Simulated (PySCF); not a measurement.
Gas-phase reaction: 5 GeH2Cl2 = 2 GeH3 + 3 GeHCl3 + HCl

Method: PySCF energies plus ideal-gas RRHO corrections (1 bar). † marks an energy on the PBE0/def2-TZVP geometry and frequencies. MP2 and CCSD(T) freeze the core. Open shells (unrestricted): GeH3 (multiplicity 2); the rest are closed-shell singlets. Ge: all electrons, no relativistic terms. GeH3: computed as isolated molecules; such fragments, hydroxides, amides, oligomers or adducts are transient or little studied in the gas. MP2 isn't extrapolated to the basis-set limit. CCSD(T) isn't extrapolated to the basis-set limit.

MP2/def2-SVP† gives ΔH°(298 K) = 310 kJ.

What do PBE0/def2-SVP†, MP2/def2-TZVPP†, CCSD(T)/def2-SVP† give?

PBE0/def2-SVP†: 326 kJ; MP2/def2-TZVPP†: 335 kJ; CCSD(T)/def2-SVP†: 306 kJ. For scale, ΔH°(298 K) is 310 kJ at this level, 334 kJ at ωB97M-V/def2-TZVP†, and runs from 286 to 440 kJ over the 20 levels computed.
